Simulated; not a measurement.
Related cells compared by their band gap.

Cell A: SrTiO3 (cubic perovskite, Pm-3m), 80 atoms in the cell, the relaxed perfect crystal repeated, atoms not moved again; spin state with PBE: run without spin, k-point mesh 3×3×3 on the run's own vectors.

Cell B: a supercell of 80 sites of SrTiO3 (cubic perovskite, Pm-3m) with one empty O site amid 2 Ti; spin state with PBE: run without spin, k-point mesh 3×3×3.
```yaml
crystal:
  lattice:
    - [11.13388, 0.00000, 0.00000]
    - [5.56694, 9.64222, 0.00000]
    - [5.56694, 3.21407, 9.09077]
  atoms:
    - { symbol: Sr, position: [0.99999, 0.99995, 0.99861] }
    - { symbol: Ti, position: [0.12060, 0.12194, 0.12993] }
    - { symbol: O, position: [0.00145, 0.24397, 0.00001] }
    - { symbol: O, position: [0.24593, 0.99100, 0.01134] }
    - { symbol: O, position: [0.99505, 0.00482, 0.26318] }
    - { symbol: Sr, position: [0.50214, 0.99273, 0.00291] }
    - { symbol: Ti, position: [0.62596, 0.12529, 0.12538] }
    - { symbol: O, position: [0.50598, 0.25944, 0.98711] }
    - { symbol: O, position: [0.74840, 0.99578, 0.00505] }
    - { symbol: O, position: [0.50073, 0.99919, 0.25601] }
    - { symbol: Sr, position: [0.99307, 0.50402, 0.00119] }
    - { symbol: Ti, position: [0.12449, 0.62681, 0.12541] }
    - { symbol: O, position: [0.99890, 0.74483, 0.00136] }
    - { symbol: O, position: [0.25932, 0.49851, 0.99478] }
    - { symbol: O, position: [0.99512, 0.50471, 0.25997] }
    - { symbol: Sr, position: [0.99945, 0.99976, 0.50410] }
    - { symbol: Ti, position: [0.12454, 0.12559, 0.62486] }
    - { symbol: O, position: [0.00013, 0.24516, 0.49924] }
    - { symbol: O, position: [0.25087, 0.99487, 0.50559] }
    - { symbol: O, position: [0.99969, 0.99997, 0.75536] }
    - { symbol: Sr, position: [0.24794, 0.24936, 0.25657] }
    - { symbol: Ti, position: [0.37452, 0.37487, 0.37582] }
    - { symbol: O, position: [0.24914, 0.50429, 0.25055] }
    - { symbol: O, position: [0.49924, 0.25412, 0.24631] }
    - { symbol: O, position: [0.24955, 0.25004, 0.49584] }
    - { symbol: Sr, position: [0.49906, 0.50035, 0.01015] }
    - { symbol: Ti, position: [0.62477, 0.62537, 0.12537] }
    - { symbol: O, position: [0.50108, 0.74552, 0.99850] }
    - { symbol: O, position: [0.75062, 0.49491, 0.00541] }
    - { symbol: O, position: [0.49934, 0.50036, 0.25368] }
    - { symbol: Sr, position: [0.49611, 0.00672, 0.49890] }
    - { symbol: Ti, position: [0.62619, 0.12536, 0.62388] }
    - { symbol: O, position: [0.49890, 0.24578, 0.50149] }
    - { symbol: O, position: [0.74268, 0.98777, 0.51172] }
    - { symbol: O, position: [0.49448, 0.00508, 0.75962] }
    - { symbol: Sr, position: [0.74737, 0.25235, 0.24906] }
    - { symbol: Ti, position: [0.87398, 0.37356, 0.37564] }
    - { symbol: O, position: [0.74867, 0.50630, 0.25155] }
    - { symbol: O, position: [0.00622, 0.26291, 0.23659] }
    - { symbol: O, position: [0.75948, 0.24028, 0.48547] }
    - { symbol: Sr, position: [0.00681, 0.49729, 0.49830] }
    - { symbol: Ti, position: [0.12476, 0.62690, 0.62363] }
    - { symbol: O, position: [0.99570, 0.74309, 0.50308] }
    - { symbol: O, position: [0.24898, 0.49519, 0.50584] }
    - { symbol: O, position: [0.00024, 0.49949, 0.75656] }
    - { symbol: Sr, position: [0.25121, 0.74805, 0.25012] }
    - { symbol: Ti, position: [0.37259, 0.87496, 0.37584] }
    - { symbol: O, position: [0.25096, 0.01029, 0.24765] }
    - { symbol: O, position: [0.49876, 0.75597, 0.24515] }
    - { symbol: O, position: [0.24289, 0.75696, 0.48909] }
    - { symbol: Sr, position: [0.24671, 0.24791, 0.74680] }
    - { symbol: Ti, position: [0.36469, 0.36333, 0.88358] }
    - { symbol: O, position: [0.26478, 0.51294, 0.74159] }
    - { symbol: O, position: [0.51205, 0.27157, 0.73453] }
    - { symbol: O, position: [0.25562, 0.24671, 0.98579] }
    - { symbol: Sr, position: [0.49955, 0.50029, 0.49217] }
    - { symbol: Ti, position: [0.63641, 0.63521, 0.61178] }
    - { symbol: O, position: [0.49178, 0.73046, 0.51419] }
    - { symbol: O, position: [0.73276, 0.48313, 0.52316] }
    - { symbol: Sr, position: [0.75206, 0.75301, 0.24162] }
    - { symbol: Ti, position: [0.87775, 0.87932, 0.37251] }
    - { symbol: O, position: [0.75009, 0.00413, 0.25141] }
    - { symbol: O, position: [0.00299, 0.75963, 0.24261] }
    - { symbol: O, position: [0.75311, 0.74432, 0.48835] }
    - { symbol: Sr, position: [0.75813, 0.24119, 0.75206] }
    - { symbol: Ti, position: [0.87423, 0.37332, 0.87725] }
    - { symbol: O, position: [0.73516, 0.49930, 0.75768] }
    - { symbol: O, position: [0.99894, 0.25683, 0.74405] }
    - { symbol: O, position: [0.75423, 0.24558, 0.99997] }
    - { symbol: Sr, position: [0.24074, 0.75931, 0.75111] }
    - { symbol: Ti, position: [0.37270, 0.87497, 0.87729] }
    - { symbol: O, position: [0.24915, 0.00573, 0.75109] }
    - { symbol: O, position: [0.49587, 0.74596, 0.74741] }
    - { symbol: O, position: [0.24909, 0.75064, 0.99617] }
    - { symbol: Sr, position: [0.75048, 0.75100, 0.75427] }
    - { symbol: Ti, position: [0.87422, 0.87507, 0.87536] }
    - { symbol: O, position: [0.74946, 0.00436, 0.75005] }
    - { symbol: O, position: [0.00009, 0.75385, 0.74637] }
    - { symbol: O, position: [0.74944, 0.75018, 0.99577] }
```

All numbers come from an electronic-structure code, plane waves with PAW, the program's default PAW set, cutoff 420 eV, 500 eV for r2SCAN. The structures are at rest with PBE, within the held lattices; other levels are single points on them. Neutral cells; Fermi-Dirac smearing of at most 0.05 eV in the solids, energies taken to zero width. The lattices are those relaxed with PBE, so at other levels the solids can be strained, which adds to the spread. Larger cells are relaxed from a start prepared with the learned potential CHGNet, on a coarser mesh till forces fall under 0.03 eV/Å, which some starts already meet. Cells are local rest points, mostly with their start's symmetry. Values are for these cell sizes. Spin-orbit coupling is left out. A dispersion term ran beside these levels; it doesn't touch the electrons. Gaps are highest filled to lowest empty Kohn-Sham level on the run's k-point mesh, states of defects and surfaces included; edges off the mesh make the true gap smaller, and under 0.08 eV counts as none; a gap is called direct where the least direct separation is within 0.02 eV of it.

### Question
Give the band gap (eV) at the level r2SCAN, cell by cell.

### Answer
```tsv
system	r2SCAN
A	2.21
B	none
```

With r2SCAN the value of A exceeds that of B by 2.21 eV.

### Question
And at the other levels?

### Answer
```csv
system,PBE
A,1.84
B,none
```

With PBE the value of A exceeds that of B by 1.84 eV.
